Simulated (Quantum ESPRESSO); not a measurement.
**How volume moves the moments of CrTe**

Wanted: the trend of the moments of CrTe with volume.

Calculated with Quantum ESPRESSO 7.5; PBE with U = 3.5 eV on Cr d (ortho-atomic projectors); plane waves with GBRV 1.5 PBE potentials, no spin-orbit coupling.

**1. Set-up**

The structure is hexagonal, space group P6_3/mmc (No. 194). Conventional cell: a = 3.981 Å, b = 3.981 Å, c = 6.211 Å, α = 90.00°, β = 90.00°, γ = 120.00°. Cr has 6 Te at 2.77 Å and 2 Cr at 3.11 Å nearest. Nearest to Te lie 6 Cr at 2.77 Å. Farther neighbours and most contacts between anions are not listed.

The cell comes from the Crystallography Open Database.

**2. Volume 0.92, ferro ++**

All lengths scale alike; the factor is that of the volume. Atoms keep their fractional places. Seeded atoms are those given a starting moment.

Contents of pw.in:

```
&CONTROL
  calculation = 'scf'
  prefix = 'pwscf'
  outdir = './tmp'
  pseudo_dir = './pseudo'
  disk_io = 'nowf'
  tprnfor = .true.
  tstress = .true.
/
&SYSTEM
  ibrav = 0
  celldm(1) = 8
  nat = 4
  ntyp = 2
  ecutwfc = 40
  ecutrho = 280
  nbnd = 31
  occupations = 'smearing'
  smearing = 'fd'
  degauss = 0.00367493
  nspin = 2
  starting_magnetization(1) = 0.2143
  starting_magnetization(2) = 0
/
&ELECTRONS
  conv_thr = 8d-09
  electron_maxstep = 150
  mixing_beta = 0.3
/
ATOMIC_SPECIES
Cr     51.9961 cr_pbe_v1.5.uspp.F.UPF
Te    127.6000 te_pbe_v1.uspp.F.UPF
CELL_PARAMETERS alat
   0.9145981812437    0.0000000000000    0.0000000000000
  -0.4572990906219    0.7920652592182    0.0000000000000
   0.0000000000000    0.0000000000000    1.4269201968614
ATOMIC_POSITIONS crystal
Cr      0.0000000000    0.0000000000    0.0000000000
Cr      0.0000000000    0.0000000000    0.5000000000
Te      0.3333333333    0.6666666667    0.2500000000
Te      0.6666666667    0.3333333333    0.7500000000
K_POINTS automatic
6 6 6 0 0 0
HUBBARD {ortho-atomic}
U Cr-3d 3.5000
```

On the command line:

```
$ OMP_NUM_THREADS=1 mpirun -n 2 pw.x -nk 2 -in pw.in > pw.out
```

Output:

```text
Program PWSCF v.7.5 starts

     Message from routine setup:
     using ibrav=0 with symmetry is DISCOURAGED, use correct ibrav instead

     K-points division:     npool     =       2
     Subspace diagonalization in iterative solution of the eigenvalue problem:

     bravais-lattice index     =            0
     lattice parameter (alat)  =       8.0000  a.u.
     unit-cell volume          =     529.2501 (a.u.)^3
     number of atoms/cell      =            4
     number of atomic types    =            2
     number of electrons       =        40.00
     number of Kohn-Sham states=           31
     kinetic-energy cutoff     =      40.0000  Ry
     charge density cutoff     =     280.0000  Ry
     scf convergence threshold =      8.0E-09
     mixing beta               =       0.3000
     number of iterations used =            8  plain     mixing
     Exchange-correlation= SLA  PW   PBE  PBE
                           (   1   4   3   4   0   0   0)
     Hubbard projectors: ortho-atomic
     Hubbard parameters of DFT+U (Dudarev formulation) in eV:
     U(Cr-3d) =  3.5000

     Internal variables: lda_plus_u =T, lda_plus_u_kind = 0

     Internal variables: orbital_resolved =F, hub_pot_fix =F, apply_U = F

     celldm(1)=   8.000000  celldm(2)=   0.000000  celldm(3)=   0.000000
     celldm(4)=   0.000000  celldm(5)=   0.000000  celldm(6)=   0.000000

     crystal axes: (cart. coord. in units of alat)
               a(1) = (   0.914598   0.000000   0.000000 )
               a(2) = (  -0.457299   0.792065   0.000000 )
               a(3) = (   0.000000   0.000000   1.426920 )

     reciprocal axes: (cart. coord. in units 2 pi/alat)
               b(1) = (  1.093376  0.631261 -0.000000 )
               b(2) = (  0.000000  1.262522  0.000000 )
               b(3) = (  0.000000 -0.000000  0.700810 )

     PseudoPot. # 1 for Cr read from file:
     cr_pbe_v1.5.uspp.F.UPF
     Pseudo is Ultrasoft + core correction, Zval = 14.0

     PseudoPot. # 2 for Te read from file:
     te_pbe_v1.uspp.F.UPF
     Pseudo is Ultrasoft + core correction, Zval =  6.0

     atomic species   valence    mass     pseudopotential
     Cr               14.00    51.99610     Cr( 1.00)
     Te                6.00   127.60000     Te( 1.00)

     Starting magnetic structure
     atomic species   magnetization
     Cr              0.214
     Te              0.000

     24 Sym. Ops., with inversion, found (12 have fractional translation)

   Cartesian axes

     site n.     atom                  positions (alat units)
         1        Cr     tau(   1) = (   0.0000000   0.0000000   0.0000000  )
         2        Cr     tau(   2) = (   0.0000000   0.0000000   0.7134601  )
         3        Te     tau(   3) = (  -0.0000000   0.5280435   0.3567300  )
         4        Te     tau(   4) = (   0.4572991   0.2640218   1.0701901  )

     number of k points=    28  Fermi-Dirac smearing, width (Ry)=  0.0037
                       cart. coord. in units 2pi/alat
        k(    1) = (   0.0000000   0.0000000   0.0000000), wk =   0.0046296
        k(    2) = (   0.0000000   0.0000000   0.1168017), wk =   0.0092593
        k(    3) = (   0.0000000   0.0000000   0.2336033), wk =   0.0092593
        k(    4) = (   0.0000000   0.0000000  -0.3504050), wk =   0.0046296
        k(    5) = (   0.0000000   0.2104204   0.0000000), wk =   0.0277778
        [... 23 further k-points ...]

     Dense  grid:    41995 G-vectors     FFT dimensions: (  40,  40,  64)

     Smooth grid:    18063 G-vectors     FFT dimensions: (  30,  30,  48)

     Check: negative core charge=   -0.000002
     Generating pointlists ...
     new r_m :   0.2629 (alat units)  2.1029 (a.u.) for type    1
     new r_m :   0.2629 (alat units)  2.1029 (a.u.) for type    2

     Initial potential from superposition of free atoms

     starting charge      37.9995, renormalised to      40.0000

     negative rho (up, down):  2.114E-03 1.363E-03

     STARTING HUBBARD OCCUPATIONS:

     =================== HUBBARD OCCUPATIONS ===================
     ------------------------ ATOM    1 ------------------------
     Tr[ns(  1)] (up, down, total) =   3.40000  0.00000  3.40000
     Atomic magnetic moment for atom   1 =   3.40000
     [... lines left out ...]
     ------------------------ ATOM    2 ------------------------
     Tr[ns(  2)] (up, down, total) =   3.40000  0.00000  3.40000
     Atomic magnetic moment for atom   2 =   3.40000
     [... lines left out ...]
     Number of occupied Hubbard levels =    6.8000

     Atomic wfc used for Hubbard projectors are orthogonalized

     Starting wfcs are   28 randomized atomic wfcs +    3 random wfcs

     Self-consistent Calculation

     iteration #  1     ecut=    40.00 Ry     beta= 0.30
     Davidson diagonalization with overlap
     ethr =  1.00E-02,  avg # of iterations =  5.8

     =================== HUBBARD OCCUPATIONS ===================
     ------------------------ ATOM    1 ------------------------
     Tr[ns(  1)] (up, down, total) =   3.59380  0.39059  3.98439
     Atomic magnetic moment for atom   1 =   3.20322
     [... lines left out ...]
     ------------------------ ATOM    2 ------------------------
     Tr[ns(  2)] (up, down, total) =   3.59380  0.39059  3.98439
     Atomic magnetic moment for atom   2 =   3.20322
     [... lines left out ...]
     Number of occupied Hubbard levels =    7.9688

     negative rho (up, down):  1.575E-03 2.162E-03

     total energy              =    -403.20446408 Ry
     estimated scf accuracy    <       1.65790943 Ry

     total magnetization       =     6.65 Bohr mag/cell
     absolute magnetization    =     6.83 Bohr mag/cell

     iteration #  2     ecut=    40.00 Ry     beta= 0.30
     Davidson diagonalization with overlap
     ethr =  4.14E-03,  avg # of iterations =  2.6

     negative rho (up, down):  8.606E-04 2.552E-03

     total energy              =    -403.63654079 Ry
     estimated scf accuracy    <       0.31275352 Ry

     total magnetization       =     7.55 Bohr mag/cell
     absolute magnetization    =     8.12 Bohr mag/cell

     [... further iterations left out ...]

     iteration # 11     ecut=    40.00 Ry     beta= 0.30
     Davidson diagonalization with overlap
     ethr =  6.82E-11,  avg # of iterations =  4.0

     negative rho (up, down):  0.000E+00 1.010E-02

     total energy              =    -403.71567259 Ry
     estimated scf accuracy    <       0.00000001 Ry

     total magnetization       =     7.98 Bohr mag/cell
     absolute magnetization    =     8.79 Bohr mag/cell

     iteration # 12     ecut=    40.00 Ry     beta= 0.30
     Davidson diagonalization with overlap
     ethr =  3.50E-11,  avg # of iterations =  2.0

     negative rho (up, down):  0.000E+00 1.010E-02

     Magnetic moment per site  (integrated on atomic sphere of radius R)
     atom   1 (R=0.263)  charge= 12.6041  magn=  3.7859
     atom   2 (R=0.263)  charge= 12.6041  magn=  3.7859
     atom   3 (R=0.263)  charge=  3.2964  magn= -0.1550
     atom   4 (R=0.263)  charge=  3.2964  magn= -0.1550

     End of self-consistent calculation

     =================== HUBBARD OCCUPATIONS ===================
     ------------------------ ATOM    1 ------------------------
     Tr[ns(  1)] (up, down, total) =   4.41735  0.28941  4.70676
     Atomic magnetic moment for atom   1 =   4.12794
     [... lines left out ...]
     ------------------------ ATOM    2 ------------------------
     Tr[ns(  2)] (up, down, total) =   4.41735  0.28941  4.70676
     Atomic magnetic moment for atom   2 =   4.12794
     [... lines left out ...]
     Number of occupied Hubbard levels =    9.4135

     [... lines left out ...]
     the Fermi energy is    12.5560 ev

!    total energy              =    -403.71567260 Ry
     estimated scf accuracy    <          8.5E-10 Ry
     smearing contrib. (-TS)   =      -0.00101050 Ry
     internal energy E=F+TS    =    -403.71466211 Ry

     The total energy is F=E-TS. E is the sum of the following terms:
     one-electron contribution =    -211.18979258 Ry
     hartree contribution      =     123.68489472 Ry
     xc contribution           =     -74.92514424 Ry
     ewald contribution        =    -241.47661984 Ry
     Hubbard energy            =       0.19199983 Ry

     total magnetization       =     7.98 Bohr mag/cell
     absolute magnetization    =     8.79 Bohr mag/cell

     convergence has been achieved in  12 iterations

     negative rho (up, down):  0.000E+00 1.010E-02

     Forces acting on atoms (cartesian axes, Ry/au):

     atom    1 type  1   force =     0.00000000    0.00000000    0.00000000
     atom    2 type  1   force =     0.00000000   -0.00000000    0.00000000
     atom    3 type  2   force =     0.00000000   -0.00000000   -0.00000000
     atom    4 type  2   force =     0.00000000    0.00000000    0.00000000

     Total force =     0.000000     Total SCF correction =     0.000000

     Computing stress (Cartesian axis) and pressure

     negative rho (up, down):  0.000E+00 1.010E-02
          total   stress  (Ry/bohr**3)                   (kbar)     P=      240.13
   0.00164663   0.00000000   0.00000000          242.23        0.00        0.00
   0.00000000   0.00164663   0.00000000            0.00      242.23        0.00
   0.00000000  -0.00000000   0.00160385            0.00       -0.00      235.93

=------------------------------------------------------------------------------=
   JOB DONE.
=------------------------------------------------------------------------------=
```

Elapsed: 1.9 min, on 2 MPI ranks of Intel Xeon at 2.50GHz (Skylake/Cascade Lake), shared host; peak memory 0.43 GiB.

Spin moment in the atom's sphere by atom:

```tsv
atom	spin moment in the atom's sphere (μB)
Cr1	3.79
Cr2	3.79
Te3	-0.15
Te4	-0.15
```

Numbers from this step:

```
smearing term TS       : 0.01375 eV
pressure               : 24.01 GPa
magnetization          : 7.981 μB
absolute magnetization : 8.788 μB
final state            : ferromagnetic
```

**3. Volume 0.92, antiferro +-**

Changes to pw.in since step 2:

```diff
@@ -13,6 +13,6 @@
   nat = 4
-  ntyp = 2
+  ntyp = 3
   ecutwfc = 40
   ecutrho = 280
-  nbnd = 31
+  nbnd = 28
   occupations = 'smearing'
@@ -22,3 +22,4 @@
   starting_magnetization(1) = 0.2143
-  starting_magnetization(2) = 0
+  starting_magnetization(2) = -0.2143
+  starting_magnetization(3) = 0
 /
@@ -30,3 +31,4 @@
 ATOMIC_SPECIES
-Cr     51.9961 cr_pbe_v1.5.uspp.F.UPF
+Cr1    51.9961 cr_pbe_v1.5.uspp.F.UPF
+Cr2    51.9961 cr_pbe_v1.5.uspp.F.UPF
 Te    127.6000 te_pbe_v1.uspp.F.UPF
@@ -37,4 +39,4 @@
 ATOMIC_POSITIONS crystal
-Cr      0.0000000000    0.0000000000    0.0000000000
-Cr      0.0000000000    0.0000000000    0.5000000000
+Cr1     0.0000000000    0.0000000000    0.0000000000
+Cr2     0.0000000000    0.0000000000    0.5000000000
 Te      0.3333333333    0.6666666667    0.2500000000
@@ -44,2 +46,3 @@
 HUBBARD {ortho-atomic}
-U Cr-3d 3.5000
+U Cr1-3d 3.5000
+U Cr2-3d 3.5000
```

Output:

```text
     [... lines left out ...]
Program PWSCF v.7.5 starts
     [... lines left out ...]
     number of atoms/cell      =            4
     [... lines left out ...]
     number of electrons       =        40.00
     number of Kohn-Sham states=           28
     kinetic-energy cutoff     =      40.0000  Ry
     charge density cutoff     =     280.0000  Ry
     scf convergence threshold =      8.0E-09
     [... lines left out ...]
     12 Sym. Ops., with inversion, found
     [... lines left out ...]
     number of k points=    34  Fermi-Dirac smearing, width (Ry)=  0.0037
     [... lines left out ...]
     iteration # 14     ecut=    40.00 Ry     beta= 0.30
     [... lines left out ...]
     Magnetic moment per site  (integrated on atomic sphere of radius R)
     atom   1 (R=0.263)  charge= 12.5892  magn=  3.6769
     atom   2 (R=0.263)  charge= 12.5892  magn= -3.6771
     atom   3 (R=0.263)  charge=  3.2781  magn= -0.0000
     atom   4 (R=0.263)  charge=  3.2781  magn= -0.0000
     [... lines left out ...]
     Tr[ns(  1)] (up, down, total) =   4.35350  0.35674  4.71024
     [... lines left out ...]
     Tr[ns(  2)] (up, down, total) =   0.35665  4.35361  4.71026
     [... lines left out ...]
     the Fermi energy is    12.2569 ev
!    total energy              =    -403.68850094 Ry
     estimated scf accuracy    <          3.3E-09 Ry
     smearing contrib. (-TS)   =      -0.00189015 Ry
     [... lines left out ...]
     total magnetization       =    -0.00 Bohr mag/cell
     absolute magnetization    =     8.28 Bohr mag/cell
     convergence has been achieved in  14 iterations
     [... lines left out ...]
     Total force =     0.000019     Total SCF correction =     0.000027
     [... lines left out ...]
          total   stress  (Ry/bohr**3)                   (kbar)     P=      209.96
     [... lines left out ...]
```

Elapsed: 2.6 min, on 2 MPI ranks; peak memory 0.44 GiB; 4.5 min of CPU time.

Spin moment in the atom's sphere by atom:

```tsv
atom	spin moment in the atom's sphere (μB)
Cr1	3.68
Cr2	-3.68
Te3	0.00
Te4	0.00
```

This step gave:

```yaml
smearing_term_ts: 0.02572 eV
pressure: 21.00 GPa
magnetization: 0 μB
absolute_magnetization: 8.281 μB
final_state: antiferromagnetic
```

(Continued in part 2 of 2.)

[Logs and program files are shortened in this print: banners, set-up blocks, solver, clock and traceback lines can be left out without a mark of their own.]

[Logs are printed without paths, hosts, clocks, repeated set-up lines and the standing remarks that a program may print on its own settings, such as how far it seeks lower states.]

[Hosts, paths, dates, database ids (printed as entryN), source tags and the programs' standing remarks are cut or masked in the printed files.]

[Where a cell is said to come from a database of computed structures, the database is the Materials Project.]
